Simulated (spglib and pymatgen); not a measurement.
Simulated powder pattern, Co Kα, λ = 1.79026 Å (kinematic, ideal powder, no thermal factors, no anomalous dispersion; the 14 strongest lines at most, above 1 %, up to 2θ = 90°):

```json
[
 {"2θ (°)": "31.79", "I/Imax (%)": "6.3"},
 {"2θ (°)": "39.43", "I/Imax (%)": "100"},
 {"2θ (°)": "42.48", "I/Imax (%)": "42"},
 {"2θ (°)": "42.70", "I/Imax (%)": "75"},
 {"2θ (°)": "48.51", "I/Imax (%)": "39"},
 {"2θ (°)": "51.51", "I/Imax (%)": "17"},
 {"2θ (°)": "57.33", "I/Imax (%)": "20"},
 {"2θ (°)": "59.17", "I/Imax (%)": "14"},
 {"2θ (°)": "64.22", "I/Imax (%)": "5.3"},
 {"2θ (°)": "66.58", "I/Imax (%)": "15"},
 {"2θ (°)": "73.90", "I/Imax (%)": "17"},
 {"2θ (°)": "78.33", "I/Imax (%)": "20"},
 {"2θ (°)": "80.07", "I/Imax (%)": "30"},
 {"2θ (°)": "87.01", "I/Imax (%)": "10"}
]
```

Problem. Which structure gives this pattern?
(A) Sn2Rh3S2, R-3m, hexagonal axes (No. 166), a = b = 5.6947 Å, c = 13.3186 Å, α = β = 90.00°, γ = 120.00°
(B) ErSnRh, P-62m (No. 189), a = b = 7.5482 Å, c = 3.7319 Å, α = β = 90.00°, γ = 120.00°
(C) LuSnRh, P-62m (No. 189), a = b = 7.5155 Å, c = 3.6825 Å, α = β = 90.00°, γ = 120.00°
(D) ErMgSn, I4/mmm (No. 139), a = b = 4.3515 Å, c = 15.7729 Å, α = β = γ = 90.00°

Solution. B, ErSnRh, P-62m (No. 189), a = b = 7.5482 Å, c = 3.7319 Å, α = β = 90.00°, γ = 120.00°

Other candidates: LuSnRh, DFT-relaxed, Materials Project mp-1079148; ErMgSn, DFT-relaxed, Materials Project mp-862993; Sn2Rh3S2, DFT-relaxed, Materials Project mp-1078054.

Structure: Materials Project mp-31298, relaxed with DFT. Analysis: spglib and pymatgen, 0.01 Å.
